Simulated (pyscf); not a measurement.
HO–SiH₃ (SMILES O[SiH3]) + HO–Ti(OH)(OH)–F (SMILES [OH][Ti]([OH])([OH])[F]) -> HO–Ti(OH)(OH)–O–SiH₃ (SMILES [OH][Ti]([OH])([OH])[O][SiH3]) + HF (SMILES F), a four-centre exchange (singlet surface; H–O, F–Ti broken, O–Ti, F–H formed). Optimised with ωB97X-D3(BJ)/def2-SVP in PySCF. Energies in kcal/mol from the separated reactants.

Small-basis levels: PySCF, no dispersion term, spherical d functions. AM1 to PM7: differences of heats of formation from MOPAC, which are fitted to 298 K values and so differ in kind from electronic energies by zero-point and thermal terms. Cost: rough CPU time at the saddle relative to B3LYP/6-31G*+LANL2DZ, from one job on a shared machine.

```json
[
 {"level": "HF/STO-3G", "barrier": "-7.3", "reaction energy": "+13.1", "cost": "0.04"},
 {"level": "HF/6-31G*+LANL2DZ", "barrier": "14.6", "reaction energy": "+11.7", "cost": "0.1"},
 {"level": "SVWN5/6-31G*+LANL2DZ", "barrier": "-10.9", "reaction energy": "+16.2", "cost": "1"},
 {"level": "PBE/6-31G*+LANL2DZ", "barrier": "2.3", "reaction energy": "+17.4", "cost": "2"},
 {"level": "B3LYP/LANL2DZ", "barrier": "-0.4", "reaction energy": "+9.0", "cost": "0.7"},
 {"level": "M06-2X/6-31G*+LANL2DZ", "barrier": "-2.8", "reaction energy": "+10.9", "cost": "3"},
 {"level": "PBE/def2-SVP", "barrier": "-1.9", "reaction energy": "+11.8", "cost": "2"},
 {"level": "B3LYP/def2-SVP", "barrier": "1.8", "reaction energy": "+10.7", "cost": "1"},
 {"level": "PM7", "barrier": "34.1", "reaction energy": "-7.0", "cost": "–"},
 {"level": "ωB97M-D3(BJ)/def2-TZVP", "barrier": "5.5", "reaction energy": "+7.8", "cost": "–"}
]
```

Against the last row the barrier runs from -16.4 (SVWN5/6-31G*+LANL2DZ) to +28.6 kcal/mol (PM7). ωB97M-D3(BJ)/def2-TZVP has limits of its own. On the reactant side the descent ends in an adduct with a O–Si, O–Ti contact (not fully relaxed), 9.7 kcal/mol under the separated species and 12.5 kcal/mol under the saddle at ωB97X-D3(BJ)/def2-TZVP. On the product side the descent ends in a bound adduct, 9.3 kcal/mol under the separated species and 6.2 kcal/mol under the saddle at ωB97X-D3(BJ)/def2-TZVP. At ωB97M-D3(BJ) the saddle lies under the separated products, which points to a path from their complex (located at ωB97X-D3(BJ) alone), and parting the products costs more than the saddle. What is counted as formed (O–Ti) is already present as a longer contact in the reactant adduct; forming that adduct is a step of its own. At ωB97X-D3(BJ)/def2-TZVP the barrier from the zero used here is 2.8 kcal/mol. One saddle was located; it need not be the lowest between these sides.
